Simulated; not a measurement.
We look at the energy to part HC (Pbca) into free C6H6 molecules, per molecule. Reaction: 6 HC (Pbca) → C6H6 (gas).

HC (Pbca), 48 atoms in the cell, k-point mesh 5×5×4 on the run's own vectors.
```
CELL_PARAMETERS angstrom
      6.77681     0.00000     0.00000
      0.00000     7.32551     0.00000
      0.00000     0.00000     9.40453
ATOMIC_POSITIONS crystal
  C  0.13350 0.57771 0.40463
  C  0.36650 0.42229 0.90463
  C  0.63350 0.92229 0.59537
  C  0.86650 0.07771 0.09537
  C  0.86650 0.42229 0.59537
  C  0.63350 0.57771 0.09537
  C  0.36650 0.07771 0.40463
  C  0.13350 0.92229 0.90463
  H  0.23842 0.63794 0.33055
  H  0.26158 0.36206 0.83055
  H  0.73842 0.86206 0.66945
  H  0.76158 0.13794 0.16945
  H  0.76158 0.36206 0.66945
  H  0.73842 0.63794 0.16945
  H  0.26158 0.13794 0.33055
  H  0.23842 0.86206 0.83055
  C  0.12780 0.63804 0.54542
  C  0.37220 0.36196 0.04542
  C  0.62780 0.86196 0.45458
  C  0.87220 0.13804 0.95458
  C  0.87220 0.36196 0.45458
  C  0.62780 0.63804 0.95458
  C  0.37220 0.13804 0.54542
  C  0.12780 0.86196 0.04542
  H  0.22722 0.74631 0.58001
  H  0.27278 0.25369 0.08001
  H  0.72722 0.75369 0.41999
  H  0.77278 0.24631 0.91999
  H  0.77278 0.25369 0.41999
  H  0.72722 0.74631 0.91999
  H  0.27278 0.24631 0.58001
  H  0.22722 0.75369 0.08001
  C  0.00562 0.44008 0.35907
  C  0.49438 0.55992 0.85907
  C  0.50562 0.05992 0.64093
  C  0.99438 0.94008 0.14093
  C  0.99438 0.55992 0.64093
  C  0.50562 0.44008 0.14093
  C  0.49438 0.94008 0.35907
  C  0.00562 0.05992 0.85907
  H  0.01003 0.39363 0.24898
  H  0.48997 0.60637 0.74898
  H  0.51003 0.10637 0.75102
  H  0.98997 0.89363 0.25102
  H  0.98997 0.60637 0.75102
  H  0.51003 0.39363 0.25102
  H  0.48997 0.89363 0.24898
  H  0.01003 0.10637 0.74898
```

An isolated C6H6 molecule (singlet) in a box of 15 × 16 × 12 Å.
```xyz
12

C      0.0000     1.3965     0.0000
C      1.2094     0.6982     0.0000
C      1.2094    -0.6982     0.0000
C      0.0000    -1.3965     0.0000
C     -1.2094    -0.6982     0.0000
C     -1.2094     0.6982     0.0000
H      0.0000     2.4868     0.0000
H      2.1537     1.2434     0.0000
H      2.1537    -1.2434     0.0000
H      0.0000    -2.4868     0.0000
H     -2.1537    -1.2434     0.0000
H     -2.1537     1.2434     0.0000
```

Plane-wave PAW calculations with the program, its default PAW set, cutoff 420 eV, 500 eV for r2SCAN. The structures are at rest with PBE+D3(BJ); other levels are single points on them. HSE06 runs on coarser k-point meshes, mended by the PBE difference between the two meshes. Neutral cells; Fermi-Dirac smearing of at most 0.05 eV in the solids, energies taken to zero width. The lattices are those relaxed with PBE+D3(BJ), so at other levels the solids can be strained, which adds to the spread. Larger cells are relaxed from a start prepared with the learned potential CHGNet, on a coarser mesh till forces fall under 0.03 eV/Å, which some starts already meet. A dispersion term (D3(BJ), or D4 for r2SCAN) was computed beside these levels and is taken off wherever the name lacks it. Nuclei at rest; no vibrational terms. The structures are the rest points that the relaxations reached, not proven lowest.

Levels: PBE, PBE+D3(BJ), r2SCAN, r2SCAN+D4, HSE06, HSE06+D3(BJ).

Q: Is the change downhill or uphill at each level?

A: too close to call: PBE (0.02), HSE06 (0.04); uphill: PBE+D3(BJ) (0.57), r2SCAN (0.25), r2SCAN+D4 (0.54), HSE06+D3(BJ) (0.59) (values in eV; within 0.05 eV of zero counts as too close to call). The levels span 0.57 eV, from PBE (0.02) to HSE06+D3(BJ) (0.59).
